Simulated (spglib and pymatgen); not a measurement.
**Al$_{2}$P$_{3}$H$_{3}$O$_{9}$: a form to analyse**

Space group P6₃/m (No. 176); a = b = 7.9827 Å, c = 7.1817 Å, α = β = 90.00°, γ = 120.00°

```tsv
atom	site	symmetry	x	y	z
Al	4f	3..	0.6667	0.3333	0.0546
H	6h	m..	0.1769	0.1646	0.2500
P	6h	m..	0.3134	0.3628	0.2500
O	6h	m..	0.6215	0.1382	0.2500
O	12i	1	0.2814	0.4453	0.0713
```

Primitive lattice vectors (Å):
```
 7.9827   0.0000   0.0000
-3.9914   6.9132   0.0000
 0.0000   0.0000   7.1817
```

### Question
Give the reciprocal lattice vectors (with 2π) and the volume of the Brillouin zone.

### Answer
rows in 1/Å:
```
0.7871  0.4544  0.0000
0.0000  0.9089  0.0000
0.0000  0.0000  0.8749
```

Zone volume 0.6259 Å⁻³.

### Question
How many irreducible k-points remain of a Γ-centred 12×12×6 mesh, with time reversal?

### Answer
104 of 864.

### Question
Which high-symmetry points and path would a band plot use?

### Answer
One answer among several that fit: the path of Hinuma et al. (seekpath, lattice type hP2): Γ–M, M–K, K–Γ, Γ–A, A–L, L–H, H–A, L–M, H–K.

| point | k1 | k2 | k3 |
|---|---|---|---|
| Γ | 0.0000 | 0.0000 | 0.0000 |
| M | 0.5000 | 0.0000 | 0.0000 |
| K | 0.3333 | 0.3333 | 0.0000 |
| A | 0.0000 | 0.0000 | 0.5000 |
| L | 0.5000 | 0.0000 | 0.5000 |
| H | 0.3333 | 0.3333 | 0.5000 |

Structure: Materials Project mp-23995, relaxed with DFT. Worked out with spglib and pymatgen to 0.01 Å.
